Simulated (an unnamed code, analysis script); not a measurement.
## Easy axis and orbital moments of EuGe3Rh

Which way do the moments of EuGe3Rh point, and how firm is the answer?

Main program and level: unnamed code; PBE, PAW set soft_1.

This account leaves out most program logs.

### Step 1. The starting structure

The structure is tetragonal, space group I4mm (No. 107). The conventional cell has a = 4.410 Å, b = 4.410 Å, c = 10.070 Å, α = 90.00°, β = 90.00°, γ = 90.00°. Nearest to Eu lie 12 Ge at 3.23 to 3.41 Å and 5 Rh at 3.48 to 3.49 Å. Ge has 2 Rh at 2.44 Å and 6 Ge at 2.72 to 3.12 Å and 4 Eu at 3.29 to 3.41 Å nearest. Nearest to Ge lie 1 Rh at 2.39 Å and 4 Ge at 2.72 Å and 4 Eu at 3.23 Å. Rh has 5 Ge at 2.39 to 2.44 Å and 5 Eu at 3.48 to 3.49 Å nearest. Farther neighbours are not listed.

The cell comes from the Materials Project, a database of computed structures, and the real compound, where it exists, may take another one.

### Step 2. Collinear start 1: ferro +

The order that a run ends on hangs on its start, so several orders are typed, some in doubled cells, and the lowest is carried on.

Contents of input.yaml:

```yaml
crystal:
  lattice:
    - [-2.20491697, 2.20491697, 5.03500191]
    - [2.20491697, -2.20491697, 5.03500191]
    - [2.20491697, 2.20491697, -5.03500191]
  atoms:
    - { symbol: Eu, position: [0.00195683, 0.00195683, 0.0], spin: 7.0 }
    - { symbol: Ge, position: [0.24426867, 0.74426867, 0.5] }
    - { symbol: Ge, position: [0.74426867, 0.24426867, 0.5] }
    - { symbol: Ge, position: [0.58653914, 0.58653914, 0.0] }
    - { symbol: Rh, position: [0.3487667, 0.3487667, 0.0] }
magnetization:
  spin_polarized: true
kpoints:
  mp_grid: { grid: [10, 10, 10] }
hamiltonian:
  xc: pbe
  pseudopotentials: { kind: paw, paw: { folder: soft_1 } }
scf:
  occupations: { method: fermi_dirac, width: 0.05 }
  max_iter: 120
  convergence: { dr2_threshold: 1.0e-08 }
  lower_state_search: "off"
```

The run is started by

```sh
$ dft run input.yaml --threads 16 --pin off --max-ram 102400MiB --backend cuda --events-out ev --progress --plain --runs-dir out
```

Wall time 2.4 s (1 × NVIDIA GB200 with 16 threads of Arm Neoverse V2, shared host); peak memory 1.1 GiB; 7.4 s of CPU time.

It ends ferromagnetic, with 6.68 μB on the largest site.

### Step 3. Collinear start 2: antiferro q=(0,1/2,0) +-

A self-consistent run from these starting moments shows which magnetic state they lead to.

input.yaml, the sections that differ from step 2:

```yaml
crystal:
  lattice:
    - [-2.20491697, 2.20491697, 5.03500191]
    - [4.40983394, -4.40983394, 10.07000382]
    - [2.20491697, 2.20491697, -5.03500191]
  atoms:
    - { symbol: Eu, position: [0.00195683, 0.000978415, 0.0], spin: 7.0 }
    - { symbol: Eu, position: [0.00195683, 0.500978415, 0.0], spin: -7.0 }
    - { symbol: Ge, position: [0.24426867, 0.372134335, 0.5] }
    - { symbol: Ge, position: [0.24426867, 0.872134335, 0.5] }
    - { symbol: Ge, position: [0.74426867, 0.122134335, 0.5] }
    - { symbol: Ge, position: [0.74426867, 0.622134335, 0.5] }
    - { symbol: Ge, position: [0.58653914, 0.29326957, 0.0] }
    - { symbol: Ge, position: [0.58653914, 0.79326957, 0.0] }
    - { symbol: Rh, position: [0.3487667, 0.17438335, 0.0] }
    - { symbol: Rh, position: [0.3487667, 0.67438335, 0.0] }
kpoints:
  mp_grid: { grid: [10, 5, 10] }
# magnetization, hamiltonian, scf: as in step 2
```

Run time: 12 s. Hardware: 1 × NVIDIA GB200 with 16 threads; peak memory 1.3 GiB.

It ends antiferromagnetic, with 6.69 μB on the largest site.

### Step 4. Collinear start 3: antiferro q=(0,0,1/2) +-

This run holds the same structure in another cell (b 11.845 → 5.922 Å, c 5.922 → 11.845 Å).

input.yaml, the sections that differ from step 3:

```yaml
crystal:
  lattice:
    - [-2.20491697, 2.20491697, 5.03500191]
    - [2.20491697, -2.20491697, 5.03500191]
    - [4.40983394, 4.40983394, -10.07000382]
  atoms:
    - { symbol: Eu, position: [0.00195683, 0.00195683, 0.0], spin: 7.0 }
    - { symbol: Eu, position: [0.00195683, 0.00195683, 0.5], spin: -7.0 }
    - { symbol: Ge, position: [0.24426867, 0.74426867, 0.25] }
    - { symbol: Ge, position: [0.24426867, 0.74426867, 0.75] }
    - { symbol: Ge, position: [0.74426867, 0.24426867, 0.25] }
    - { symbol: Ge, position: [0.74426867, 0.24426867, 0.75] }
    - { symbol: Ge, position: [0.58653914, 0.58653914, 0.0] }
    - { symbol: Ge, position: [0.58653914, 0.58653914, 0.5] }
    - { symbol: Rh, position: [0.3487667, 0.3487667, 0.0] }
    - { symbol: Rh, position: [0.3487667, 0.3487667, 0.5] }
kpoints:
  mp_grid: { grid: [10, 10, 5] }
# magnetization, hamiltonian, scf: as in step 3
```

Elapsed: 6.1 s, on 1 × NVIDIA GB200 with 16 threads; peak memory 1.2 GiB.

It ends antiferromagnetic, with 6.69 μB on the largest site.

### Step 5. Collinear start 4: antiferro q=(1/2,1/2,1/2) +-

This run holds the same structure in another cell (a 5.922 → 11.845 Å, b 5.922 → 10.070 Å, c 11.845 → 4.410 Å, α 136.3 → 90.0°, β 136.3 → 68.1°, γ 63.5 → 31.8°).

input.yaml, the sections that differ from step 4:

```yaml
crystal:
  lattice:
    - [-4.40983394, 4.40983394, 10.07000382]
    - [0.0, 0.0, 10.07000382]
    - [0.0, 4.40983394, 0.0]
  atoms:
    - { symbol: Eu, position: [0.0, 0.00195683, 0.0], spin: 7.0 }
    - { symbol: Eu, position: [0.5, 0.00195683, 0.0], spin: -7.0 }
    - { symbol: Ge, position: [0.5, 0.74426867, 0.5] }
    - { symbol: Ge, position: [0.0, 0.74426867, 0.5] }
    - { symbol: Ge, position: [0.0, 0.24426867, 0.5] }
    - { symbol: Ge, position: [0.5, 0.24426867, 0.5] }
    - { symbol: Ge, position: [0.0, 0.58653914, 0.0] }
    - { symbol: Ge, position: [0.5, 0.58653914, 0.0] }
    - { symbol: Rh, position: [0.0, 0.3487667, 0.0] }
    - { symbol: Rh, position: [0.5, 0.3487667, 0.0] }
kpoints:
  mp_grid: { grid: [5, 10, 10] }
# magnetization, hamiltonian, scf: as in step 4
```

The job ended after 4.6 s (1 × NVIDIA GB200 with 16 threads; peak memory 1.2 GiB; 9.6 s of CPU time).

It ends antiferromagnetic, with 6.69 μB on the largest site.

### Step 6. The collinear states

```
                 typed order  atoms        final state  energy (meV/atom)  largest moment (μB)
                     ferro +      5      ferromagnetic               1.07                 6.68
    antiferro q=(0,1/2,0) +-     10  antiferromagnetic               0.01                 6.69
    antiferro q=(0,0,1/2) +-     10  antiferromagnetic               0.32                 6.69
antiferro q=(1/2,1/2,1/2) +-     10  antiferromagnetic               0.00                 6.69
```

The session goes on from the lowest state with moments found, typed antiferro q=(1/2,1/2,1/2) +-.

Spin moment in the atom's sphere by atom:

```
atom  spin moment in the atom's sphere (μB)
 Eu1                                   6.69
 Eu2                                  -6.69
 Ge3                                  -0.01
 Ge4                                   0.01
 Ge5                                  -0.01
 Ge6                                   0.01
 Ge7                                   0.00
 Ge8                                   0.00
 Rh9                                  -0.01
Rh10                                   0.01
```

Tables count atoms from 1; parts of the log count from 0.

### Step 7. Denser mesh

Levels at the Fermi energy are partly filled, so moments and energy differences can hang on the k-mesh, and the state is solved again on a denser one.

input.yaml, the sections that differ from step 5:

```yaml
crystal:
  lattice:
    - [-4.40983394, 4.40983394, 10.07000382]
    - [0.0, 0.0, 10.07000382]
    - [0.0, 4.40983394, 0.0]
  atoms:
    - { symbol: Eu, position: [0.0, 0.00195683, 0.0], spin: 6.69 }
    - { symbol: Eu, position: [0.5, 0.00195683, 0.0], spin: -6.69 }
    - { symbol: Ge, position: [0.5, 0.74426867, 0.5] }
    - { symbol: Ge, position: [0.0, 0.74426867, 0.5] }
    - { symbol: Ge, position: [0.0, 0.24426867, 0.5] }
    - { symbol: Ge, position: [0.5, 0.24426867, 0.5] }
    - { symbol: Ge, position: [0.0, 0.58653914, 0.0] }
    - { symbol: Ge, position: [0.5, 0.58653914, 0.0] }
    - { symbol: Rh, position: [0.0, 0.3487667, 0.0] }
    - { symbol: Rh, position: [0.5, 0.3487667, 0.0] }
kpoints:
  mp_grid: { grid: [12, 12, 12] }
basis:
  ecutwfc: 420.0
checkpoint:
  read: start
  write: ck
  compress: false
  write_wavefunctions: false
  write_every: 100000
# magnetization, hamiltonian, scf: as in step 5
```

Elapsed: 4.8 s, on 1 × NVIDIA GB200 with 16 threads; peak memory 1.3 GiB.

Spin moment in the atom's sphere by atom:

(Unchanged from step 6.)

The run ends antiferromagnetic, with a net moment of 0 μB a cell.

The folder named start holds the saved collinear state.

### Step 8. Moments along [001], mesh 7×7×14

Spin–orbit coupling ties the moments to the lattice. One self-consistent run is made for each direction, alike in all else, and the energies are subtracted.

Contents of input.yaml:

```yaml
crystal:
  lattice:
    - [-4.40983394, 4.40983394, 10.07000382]
    - [0.0, 0.0, 10.07000382]
    - [0.0, 4.40983394, 0.0]
  atoms:
    - { symbol: Eu, position: [0.0, 0.00195683, 0.0], spin: 6.69, spin_axis: [0.0, 0.0, 1.0] }
    - { symbol: Eu, position: [0.5, 0.00195683, 0.0], spin: 6.69, spin_axis: [0.0, 0.0, -1.0] }
    - { symbol: Ge, position: [0.5, 0.74426867, 0.5] }
    - { symbol: Ge, position: [0.0, 0.74426867, 0.5] }
    - { symbol: Ge, position: [0.0, 0.24426867, 0.5] }
    - { symbol: Ge, position: [0.5, 0.24426867, 0.5] }
    - { symbol: Ge, position: [0.0, 0.58653914, 0.0] }
    - { symbol: Ge, position: [0.5, 0.58653914, 0.0] }
    - { symbol: Rh, position: [0.0, 0.3487667, 0.0] }
    - { symbol: Rh, position: [0.5, 0.3487667, 0.0] }
kpoints:
  mp_grid: { grid: [7, 7, 14] }
hamiltonian:
  xc: pbe
  pseudopotentials: { kind: paw_fr, paw: { folder: soft_1 } }
scf:
  occupations: { method: fermi_dirac, width: 0.05 }
  max_iter: 120
  convergence: { dr2_threshold: 1.0e-08 }
  lower_state_search: "off"
basis:
  ecutwfc: 420.0
magnetization:
  noncollinear: true
  spin_orbit: true
output:
  hubbard: { sites: [{ species: Eu, l: f }, { species: Rh, l: d }] }
```

The job ended after 8.2 s (1 × NVIDIA GB200 with 16 threads; peak memory 3.6 GiB; 74 s of CPU time).

It ends antiferromagnetic, with 6.62 μB on the largest site. The orbital moment of Eu no. 1 has a size of 0.38 μB.

Orbital moment of the d or f shell by atom:

```
atom  x (μB)  y (μB)  z (μB)   size
 Eu1   0.000   0.000  -0.377  0.377
 Eu2   0.000   0.000   0.377  0.377
 Rh9   0.000   0.000   0.001  0.001
Rh10   0.000   0.000  -0.001  0.001
```

### Step 9. Moments along [100], mesh 7×7×14

input.yaml: that of step 8 with these lines changed.

```diff
@@ -6,4 +6,4 @@
   atoms:
-    - { symbol: Eu, position: [0.0, 0.00195683, 0.0], spin: 6.69, spin_axis: [0.0, 0.0, 1.0] }
-    - { symbol: Eu, position: [0.5, 0.00195683, 0.0], spin: 6.69, spin_axis: [0.0, 0.0, -1.0] }
+    - { symbol: Eu, position: [0.0, 0.00195683, 0.0], spin: 6.69, spin_axis: [1.0, 0.0, 0.0] }
+    - { symbol: Eu, position: [0.5, 0.00195683, 0.0], spin: 6.69, spin_axis: [-1.0, 0.0, 0.0] }
     - { symbol: Ge, position: [0.5, 0.74426867, 0.5] }
```

Wall time 11 s (1 × NVIDIA GB200 with 16 threads); peak memory 4.5 GiB.

It ends antiferromagnetic, with 6.62 μB on the largest site, 1.15 meV from the first direction. The orbital moment of Eu no. 1 has a size of 0.37 μB.

### Step 10. Moments along [110], mesh 7×7×14

input.yaml: that of step 9 with these lines changed.

```diff
@@ -6,4 +6,4 @@
   atoms:
-    - { symbol: Eu, position: [0.0, 0.00195683, 0.0], spin: 6.69, spin_axis: [1.0, 0.0, 0.0] }
-    - { symbol: Eu, position: [0.5, 0.00195683, 0.0], spin: 6.69, spin_axis: [-1.0, 0.0, 0.0] }
+    - { symbol: Eu, position: [0.0, 0.00195683, 0.0], spin: 6.69, spin_axis: [0.707107, 0.707107, 0.0] }
+    - { symbol: Eu, position: [0.5, 0.00195683, 0.0], spin: 6.69, spin_axis: [-0.707107, -0.707107, 0.0] }
     - { symbol: Ge, position: [0.5, 0.74426867, 0.5] }
```

Run time: 16 s. Hardware: 1 × NVIDIA GB200 with 16 threads; peak memory 4.6 GiB; 2.1 min of CPU time.

It ends antiferromagnetic, with 6.62 μB on the largest site, 1.36 meV from the first direction. The orbital moment of Eu no. 1 has a size of 0.37 μB.

Between step 8 and this run (direction [110]) the value for the largest orbital moment of the d or f shell moves from 0.377 μB to 0.366 μB (-3 %).

### Step 11. Moments along [001], mesh 12×12×12

The anisotropy is a small difference of large sums over k, so the mesh is changed to 12×12×12.

input.yaml, the sections that differ from step 10:

```yaml
crystal:
  lattice:
    - [-4.40983394, 4.40983394, 10.07000382]
    - [0.0, 0.0, 10.07000382]
    - [0.0, 4.40983394, 0.0]
  atoms:
    - { symbol: Eu, position: [0.0, 0.00195683, 0.0], spin: 6.69, spin_axis: [0.0, 0.0, 1.0] }
    - { symbol: Eu, position: [0.5, 0.00195683, 0.0], spin: 6.69, spin_axis: [0.0, 0.0, -1.0] }
    - { symbol: Ge, position: [0.5, 0.74426867, 0.5] }
    - { symbol: Ge, position: [0.0, 0.74426867, 0.5] }
    - { symbol: Ge, position: [0.0, 0.24426867, 0.5] }
    - { symbol: Ge, position: [0.5, 0.24426867, 0.5] }
    - { symbol: Ge, position: [0.0, 0.58653914, 0.0] }
    - { symbol: Ge, position: [0.5, 0.58653914, 0.0] }
    - { symbol: Rh, position: [0.0, 0.3487667, 0.0] }
    - { symbol: Rh, position: [0.5, 0.3487667, 0.0] }
kpoints:
  mp_grid: { grid: [12, 12, 12] }
# hamiltonian, scf, basis, magnetization, output: as in step 10
```

The job ended after 24 s (1 × NVIDIA GB200 with 16 threads; peak memory 6.1 GiB; 3.1 min of CPU time).

It ends antiferromagnetic, with 6.62 μB on the largest site. The orbital moment of Eu no. 1 has a size of 0.38 μB.

### Step 12. Moments 45 degrees from [001], mesh 12×12×12

input.yaml: that of step 11 with these lines changed.

```diff
@@ -6,4 +6,4 @@
   atoms:
-    - { symbol: Eu, position: [0.0, 0.00195683, 0.0], spin: 6.69, spin_axis: [0.0, 0.0, 1.0] }
-    - { symbol: Eu, position: [0.5, 0.00195683, 0.0], spin: 6.69, spin_axis: [0.0, 0.0, -1.0] }
+    - { symbol: Eu, position: [0.0, 0.00195683, 0.0], spin: 6.69, spin_axis: [0.707107, 0.0, 0.707107] }
+    - { symbol: Eu, position: [0.5, 0.00195683, 0.0], spin: 6.69, spin_axis: [-0.707107, 0.0, -0.707107] }
     - { symbol: Ge, position: [0.5, 0.74426867, 0.5] }
```

Wall time 4.9 min (1 × NVIDIA GB200 with 16 threads); peak memory 26 GiB.

The run was cut off at the time left to it in the session, and no result is taken from it.

### Step 13. Force theorem on 12×12×12

The force theorem adds spin–orbit coupling to the states of one collinear run, with charge and longitudinal magnetisation frozen, and gives all directions at once.

Contents of input.yaml:

```yaml
crystal:
  lattice:
    - [-4.40983394, 4.40983394, 10.07000382]
    - [0.0, 0.0, 10.07000382]
    - [0.0, 4.40983394, 0.0]
  atoms:
    - { symbol: Eu, position: [0.0, 0.00195683, 0.0], spin: 6.69 }
    - { symbol: Eu, position: [0.5, 0.00195683, 0.0], spin: -6.69 }
    - { symbol: Ge, position: [0.5, 0.74426867, 0.5] }
    - { symbol: Ge, position: [0.0, 0.74426867, 0.5] }
    - { symbol: Ge, position: [0.0, 0.24426867, 0.5] }
    - { symbol: Ge, position: [0.5, 0.24426867, 0.5] }
    - { symbol: Ge, position: [0.0, 0.58653914, 0.0] }
    - { symbol: Ge, position: [0.5, 0.58653914, 0.0] }
    - { symbol: Rh, position: [0.0, 0.3487667, 0.0] }
    - { symbol: Rh, position: [0.5, 0.3487667, 0.0] }
magnetization:
  spin_polarized: true
kpoints:
  mp_grid: { grid: [12, 12, 12] }
hamiltonian:
  xc: pbe
  pseudopotentials: { kind: paw, paw: { folder: soft_1 } }
scf:
  occupations: { method: fermi_dirac, width: 0.05 }
  max_iter: 120
  convergence: { dr2_threshold: 1.0e-08 }
  lower_state_search: "off"
basis:
  ecutwfc: 420.0
output:
  eigenstates:
    nscf_kmesh: { grid: [12, 12, 12] }
    top_band: c129
    magnetocrystalline_anisotropy:
      directions:
        - [0.0, 0.0, 1.0]
        - [1.0, 0.0, 0.0]
        - [0.707107, 0.707107, 0.0]
        - [0.707107, 0.0, 0.707107]
checkpoint:
  read: start
```

Run time: 36 s. Hardware: 1 × NVIDIA GB200 with 16 threads; peak memory 4.1 GiB; 7.4 min of CPU time.

magnetocrystalline_anisotropy.tsv, one line in 2:

```text
# direction_x	direction_y	direction_z	energy_mev	energy_tetrahedra_mev	beyond_first_order_mev	atom_0_mev	atom_1_mev	atom_2_mev	atom_3_mev	atom_4_mev	atom_5_mev	atom_6_mev	atom_7_mev	atom_8_mev	atom_9_mev	spread_mev	spread_tetrahedra_mev	orbital_0_along_direction_mub	orbital_1_along_direction_mub	orbital_2_along_direction_mub	orbital_3_along_direction_mub	orbital_4_along_direction_mub	orbital_5_along_direction_mub	orbital_6_along_direction_mub	orbital_7_along_direction_mub	orbital_8_along_direction_mub	orbital_9_along_direction_mub
# format = dft-magnetocrystalline-anisotropy/3
# nscf_kmesh_grid = 12 12 12
# nscf_kmesh_shift = 0 0 0
# n_bands = 205
# occupation_method = fermi_dirac
# smearing_width_ev = 0.05
# xc_rung = gga
# a1_ang = -4.40983 4.40983 10.07
# a2_ang = 0 0 10.07
# a3_ang = 0 4.40983 0
# atom = 0 Eu 0 0.00195683 0
# atom = 1 Eu 0.5 0.00195683 0
# atom = 3 Ge 0 0.744269 0.5
# atom = 5 Ge 0.5 0.244269 0.5
# atom = 7 Ge 0.5 0.586539 0
# atom = 9 Rh 0.5 0.348767 0
# kernel_scale = 1.01523
# bands_end_over_fermi_ev = 32.4418
# easy_direction_tetrahedra = 0
1	0	0	2.22128	1.60064	0.0357519	0.979071	0.979059	-0.00343681	-0.00343622	-0.00481233	-0.0048119	-0.0743571	-0.0743565	0.213706	0.213706	2.22726	6.04273	-0.623797	0.623786	0.000384534	-0.000384533	0.000278985	-0.000278985	-0.00099576	0.000995757	-0.00410916	0.00410921
0.707107	0	0.707107	1.31908	1.00304	0.0370916	0.670362	0.67038	-0.00106259	-0.00106223	-0.00403646	-0.00403641	-0.034948	-0.0349476	0.100872	0.100872	1.1323	3.32203	-0.630777	0.630765	0.00068048	-0.00068048	0.000720361	-0.00072036	-0.000460929	0.000460917	-0.00174846	0.00174851
```

(Part 1 of 2 ends here.)

[Logs and program files are shortened in this print: banners, set-up blocks, solver, clock and traceback lines can be left out without a mark of their own.]

[Logs are printed without paths, hosts, clocks, repeated set-up lines and the standing remarks that a program may print on its own settings, such as how far it seeks lower states.]

[Hosts, paths, dates, database ids (printed as entryN), source tags and the programs' standing remarks are cut or masked in the printed files.]
